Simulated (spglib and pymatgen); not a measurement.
```
CsYbS2
1.0
    4.24648     0.00000     0.00000
   -2.12324     3.67756     0.00000
    0.00000     0.00000    15.71903
Cs Yb S
2 2 4
Direct
  0.66667   0.33333   0.25000
  0.33333   0.66667   0.75000
  0.00000   0.00000   0.50000
  0.00000   0.00000   0.00000
  0.66667   0.33333   0.90968
  0.33333   0.66667   0.09032
  0.33333   0.66667   0.40968
  0.66667   0.33333   0.59032
```

Question: Compute the reciprocal basis b1, b2, b3 (a_i·b_j = 2π δ_ij).

Answer: rows in 1/Å:
```
1.4796  0.8543  0.0000
0.0000  1.7085  0.0000
0.0000  0.0000  0.3997
```

Zone volume 1.010 Å⁻³.

Question: How many irreducible k-points remain of a Γ-centred 12×12×2 mesh, with time reversal?

Answer: 38 of 288.

Coordinates from mp-1080087 of the Materials Project (computed, not measured). (spglib and pymatgen; tolerance 0.01 Å.)
